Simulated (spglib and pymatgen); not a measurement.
**Pr$_{2}$Co$_{2}$SiC: a form to analyse**

```cif
data_C2Co4Pr4Si2
_chemical_formula_sum 'Pr4 Co4 Si2 C2'
_space_group_name_H-M_alt 'Immm'
_space_group_IT_number 71
_space_group_name_Hall '-I 2 2'
_cell_length_a 3.95074
_cell_length_b 6.03550
_cell_length_c 9.07050
_cell_angle_alpha 90.000
_cell_angle_beta 90.000
_cell_angle_gamma 90.000
loop_
_space_group_symop_operation_xyz
  'x, y, z'
  '-x, -y, -z'
  '-x, -y, z'
  'x, y, -z'
  'x, -y, -z'
  '-x, y, z'
  '-x, y, -z'
  'x, -y, z'
  'x+1/2, y+1/2, z+1/2'
  '-x+1/2, -y+1/2, -z+1/2'
  '-x+1/2, -y+1/2, z+1/2'
  'x+1/2, y+1/2, -z+1/2'
  'x+1/2, -y+1/2, -z+1/2'
  '-x+1/2, y+1/2, z+1/2'
  '-x+1/2, y+1/2, -z+1/2'
  'x+1/2, -y+1/2, z+1/2'
loop_
_atom_site_label
_atom_site_type_symbol
_atom_site_symmetry_multiplicity
_atom_site_Wyckoff_symbol
_atom_site_fract_x
_atom_site_fract_y
_atom_site_fract_z
_atom_site_occupancy
Pr1 Pr 4 j 0.00000 0.50000 0.19025 1
Co1 Co 4 h 0.50000 0.20554 0.00000 1
Si1 Si 2 a 0.00000 0.00000 0.00000 1
C1 C 2 c 0.00000 0.00000 0.50000 1
```

**Question.** List the strongest reflections for Cu Kα radiation (λ = 1.54184 Å).

**Answer.** Simulated powder pattern, Cu Kα, λ = 1.54184 Å (kinematic, ideal powder, no thermal factors, no anomalous dispersion; the 30 strongest lines at most, above 1 %, up to 2θ = 90°):

```
2θ (°)  d (Å)  I/Imax (%)          hkl
------  -----  ----------  -----------
17.65   5.025         9.0        (011)
26.97   3.306         100        (110)
29.60   3.018          24        (020)
33.14   2.703          73        (013)
33.55   2.671          67        (112)
35.74   2.512          47        (022)
37.46   2.401          73        (103)
38.84   2.319          52        (121)
39.75   2.268         7.8        (004)
45.94   1.975          30        (200)
46.22   1.964         9.4        (031)
48.45   1.879         9.2        (123)
52.69   1.737         9.6        (015)
55.08   1.667          40        (132)
55.61   1.653         8.1        (220)
57.81   1.595          29        (213)
59.53   1.553          21        (222)
61.32   1.512         7.2        (006)
61.45   1.509         8.8        (040)
64.40   1.447          34        (125)
67.22   1.393         6.7  (231)+(141)
69.81   1.347         9.9        (035)
72.45   1.305         7.4        (215)
74.23   1.278          17  (143)+(233)
79.36   1.207         7.5        (303)
79.90   1.201         6.5        (206)
80.02   1.199         8.2        (240)
83.79   1.154         7.0        (150)
86.89   1.121         7.5        (053)
87.68   1.113          17  (235)+(145)
```

Coordinates from mp-1071216 of the Materials Project (computed, not measured). By spglib and pymatgen, symprec 0.01 Å.
